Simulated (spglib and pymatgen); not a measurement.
Space group Imma (No. 74); a = 4.9951 Å, b = 5.0561 Å, c = 7.0589 Å, α = 90.00°, β = 90.00°, γ = 90.00°

```tsv
atom	site	symmetry	x	y	z
Mg	4e	mm2	0.0000	0.7500	0.1269
Zn	4c	.2/m.	0.2500	0.2500	0.2500
Cu	4b	2/m..	0.0000	0.0000	0.5000
```

Q: Which lines does a powder of this crystal give with neutron radiation (λ = 1.5401 Å)?

A: Simulated powder pattern, neutron, λ = 1.5401 Å (kinematic, ideal powder, no thermal factors, coherent scattering alone; the 30 strongest lines at most, above 1 %, up to 2θ = 90°):

| 2θ (°) | d (Å) | I/Imax (%) | hkl |
|---|---|---|---|
| 21.60 | 4.110 | 4.1 | (011) |
| 21.77 | 4.077 | 19 | (101) |
| 35.82 | 2.504 | 27 | (112) |
| 35.92 | 2.498 | 13 | (200) |
| 42.00 | 2.149 | 93 | (121) |
| 42.30 | 2.134 | 63 | (211) |
| 42.32 | 2.133 | 30 | (013) |
| 42.42 | 2.129 | 47 | (103) |
| 44.01 | 2.055 | 59 | (022) |
| 44.38 | 2.039 | 56 | (202) |
| 51.37 | 1.777 | 16 | (220) |
| 51.74 | 1.765 | 8.0 | (004) |
| 56.45 | 1.628 | 6.2 | (123) |
| 63.91 | 1.455 | 10 | (132) |
| 64.30 | 1.447 | 9.7 | (024) |
| 64.49 | 1.443 | 10 | (312) |
| 68.37 | 1.370 | 29 | (231) |
| 68.39 | 1.370 | 14 | (033) |
| 68.73 | 1.364 | 42 | (321) |
| 68.99 | 1.360 | 15 | (015) |
| 69.02 | 1.359 | 22 | (303) |
| 69.06 | 1.359 | 20 | (105) |
| 75.06 | 1.264 | 25 | (040) |
| 75.91 | 1.252 | 100 | (224) |
| 76.14 | 1.249 | 25 | (400) |
| 79.26 | 1.207 | 4.2 | (141) |
| 80.10 | 1.197 | 4.6 | (125) |
| 86.12 | 1.128 | 6.8 | (240) |
| 86.59 | 1.123 | 7.1 | (332) |
| 87.18 | 1.117 | 7.1 | (116) |

The structure is the DFT-relaxed one (GGA, GGA+U or r2SCAN) of Materials Project entry mp-1221951. Analysis: spglib and pymatgen, 0.01 Å.
